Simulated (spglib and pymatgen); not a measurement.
This cell was written in a non-standard basis with a shifted origin.

```
CELL_PARAMETERS angstrom
     -5.59080     2.56077     0.26344
      0.39848     7.68473     1.81044
     -9.81411     1.21364    -4.00655
ATOMIC_POSITIONS crystal
  F  0.73794 0.30241 0.93834
  F  0.66102 0.30241 0.47680
  F  0.54498 0.86043 0.18128
  F  0.62190 0.86043 0.64282
  O  0.06778 0.86826 0.20163
  O  0.21514 0.29458 0.91799
  Rb 0.26928 0.76751 0.57487
  Rb 0.01364 0.39533 0.54475
  W  0.64146 0.08142 0.55981
```

### Question
Determine the space group and list the independent atoms.

### Answer
Monoclinic, point group 2/m, Pearson symbol mS18; the primitive cell holds 9 atoms. Sites, in one of the equivalent choices of origin:

Space group C2/m (No. 12); a = 10.670 Å, b = 6.140 Å, c = 4.980 Å, α = γ = 90.00°, β = 91.98°

```tsv
atom	site	symmetry	x	y	z
Rb	4i	m	0.1710	0.5000	0.3139
W	2a	2/m	0.0000	0.0000	0.0000
O	4i	m	0.1450	0.0000	0.2132
F	8j	1	0.4268	0.2692	0.2210
```

The structure is the DFT-relaxed one (GGA, GGA+U or r2SCAN) of Materials Project entry mp-1219649. By spglib and pymatgen, symprec 0.01 Å.
